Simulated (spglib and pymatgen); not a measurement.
**Rb2AgBiCl6: a form to analyse**

```cif
data_Ag4Bi4Cl24Rb8
_chemical_formula_sum 'Rb8 Ag4 Bi4 Cl24'
_space_group_name_H-M_alt 'Fm-3m'
_space_group_IT_number 225
_space_group_name_Hall '-F 4 2 3'
_cell_length_a 10.73400
_cell_length_b 10.73400
_cell_length_c 10.73400
_cell_angle_alpha 90.000
_cell_angle_beta 90.000
_cell_angle_gamma 90.000
loop_
_atom_site_label
_atom_site_type_symbol
_atom_site_symmetry_multiplicity
_atom_site_Wyckoff_symbol
_atom_site_fract_x
_atom_site_fract_y
_atom_site_fract_z
_atom_site_occupancy
Rb1 Rb 8 c 0.25000 0.25000 0.25000 1
Ag1 Ag 4 b 0.50000 0.50000 0.50000 1
Bi1 Bi 4 a 0.00000 0.00000 0.00000 1
Cl1 Cl 24 e 0.00000 0.00000 0.25110 1
```

Q: List the strongest reflections for Co Kα radiation (λ = 1.79026 Å).

A: Simulated powder pattern, Co Kα, λ = 1.79026 Å (kinematic, ideal powder, no thermal factors, no anomalous dispersion; the 30 strongest lines at most, above 1 %, up to 2θ = 90°):

| 2θ (°) | d (Å) | I/Imax (%) | hkl |
|---|---|---|---|
| 16.61 | 6.197 | 9.2 | (111) |
| 19.20 | 5.367 | 32 | (200) |
| 27.29 | 3.795 | 100 | (220) |
| 32.11 | 3.236 | 6.5 | (311) |
| 33.58 | 3.099 | 1.4 | (222) |
| 38.97 | 2.684 | 58 | (400) |
| 42.63 | 2.463 | 3.4 | (331) |
| 43.79 | 2.400 | 16 | (420) |
| 48.23 | 2.191 | 46 | (422) |
| 51.36 | 2.066 | 2.6 | (511)+(333) |
| 56.29 | 1.898 | 39 | (440) |
| 59.12 | 1.814 | 2.7 | (531) |
| 60.05 | 1.789 | 7.8 | (442)+(600) |
| 63.66 | 1.697 | 21 | (620) |
| 66.30 | 1.637 | 1.1 | (533) |
| 70.59 | 1.549 | 13 | (444) |
| 73.10 | 1.503 | 1.6 | (711)+(551) |
| 73.93 | 1.489 | 3.5 | (640) |
| 77.22 | 1.434 | 24 | (642) |
| 79.67 | 1.397 | 2.1 | (731)+(553) |
| 83.69 | 1.342 | 6.4 | (800) |
| 86.89 | 1.302 | 4.8 | (644)+(820) |

The structure is the DFT-relaxed one (GGA, GGA+U or r2SCAN) of Materials Project entry mp-1110810. Analysis: spglib and pymatgen, 0.01 Å.
